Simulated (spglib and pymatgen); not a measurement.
## ScFe2: a form to analyse

Input:

```cif
data_Fe16Sc8
_chemical_formula_sum 'Sc8 Fe16'
_space_group_name_H-M_alt 'P 1'
_space_group_IT_number 1
_cell_length_a 4.93712
_cell_length_b 4.93712
_cell_length_c 16.08848
_cell_angle_alpha 90.000
_cell_angle_beta 90.000
_cell_angle_gamma 120.000
loop_
_space_group_symop_operation_xyz
  'x, y, z'
loop_
_atom_site_label
_atom_site_type_symbol
_atom_site_fract_x
_atom_site_fract_y
_atom_site_fract_z
_atom_site_occupancy
Sc1 Sc 0.00000 0.00000 0.40655 1
Sc2 Sc 0.00000 0.00000 0.59345 1
Sc3 Sc 0.00000 0.00000 0.90655 1
Sc4 Sc 0.00000 0.00000 0.09345 1
Sc5 Sc 0.33333 0.66667 0.65637 1
Sc6 Sc 0.66667 0.33333 0.34363 1
Sc7 Sc 0.66667 0.33333 0.15637 1
Sc8 Sc 0.33333 0.66667 0.84363 1
Fe1 Fe 0.33333 0.66667 0.37534 1
Fe2 Fe 0.66667 0.33333 0.62466 1
Fe3 Fe 0.66667 0.33333 0.87534 1
Fe4 Fe 0.33333 0.66667 0.12466 1
Fe5 Fe 0.50000 0.50000 0.50000 1
Fe6 Fe 0.00000 0.50000 0.00000 1
Fe7 Fe 0.50000 0.00000 0.50000 1
Fe8 Fe 0.50000 0.50000 0.00000 1
Fe9 Fe 0.00000 0.50000 0.50000 1
Fe10 Fe 0.50000 0.00000 0.00000 1
Fe11 Fe 0.16566 0.83434 0.25000 1
Fe12 Fe 0.83434 0.16566 0.75000 1
Fe13 Fe 0.33132 0.16566 0.75000 1
Fe14 Fe 0.66868 0.83434 0.25000 1
Fe15 Fe 0.16566 0.33132 0.25000 1
Fe16 Fe 0.83434 0.66868 0.75000 1
```

Reduce this cell to its standard setting and name the space group.

Hexagonal, point group 6/mmm, Pearson symbol hP24; the primitive cell holds 24 atoms. Sites, in one of the equivalent choices of origin:

Space group P6₃/mmc (No. 194); a = b = 4.9371 Å, c = 16.0885 Å, α = β = 90.00°, γ = 120.00°

| atom | site | symmetry | x | y | z |
|---|---|---|---|---|---|
| Sc | 4e | 3m. | 0.0000 | 0.0000 | 0.0935 |
| Sc | 4f | 3m. | 0.6667 | 0.3333 | 0.1564 |
| Fe | 4f | 3m. | 0.3333 | 0.6667 | 0.1247 |
| Fe | 6g | .2/m. | 0.5000 | 0.5000 | 0.5000 |
| Fe | 6h | mm2 | 0.1657 | 0.3313 | 0.2500 |

Structure: Materials Project mp-1190697, relaxed with DFT. Worked out with spglib and pymatgen to 0.01 Å.
